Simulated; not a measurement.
System: C2H2, charge 0, multiplicity 1. SMILES: [C]=C
Structure (B3LYP-D3(BJ)/def2-TZVP minimum search):
```
C
C 1 1.2909
H 1 1.0874 2 120.46
H 1 1.0874 3 119.08 2 -180.00
```
Charge 0, spin multiplicity 1.

Parts of the frozen-core correlation energy in cc-pVDZ (hartree). Frozen orbitals: 2; correlated occupied orbitals by spin: 5 and 5; virtual: 31 and 31. No spin-orbit coupling. Non-relativistic. The restricted reference is unstable.

| term | value |
|---|---|
| reference (HF) | -76.77333 |
| MP2 opposite-spin | -0.17891 |
| MP2 same-spin | -0.05039 |
| CCSD correlation | -0.26053 |
| (T) | -0.00937 |
| CCSDT minus CCSD(T) | -0.00093 |
| CCSDT(Q) minus CCSD(T) | -0.00156 |
| T1 diagnostic | 0.016 |
| largest doubles amplitude | 0.119 |
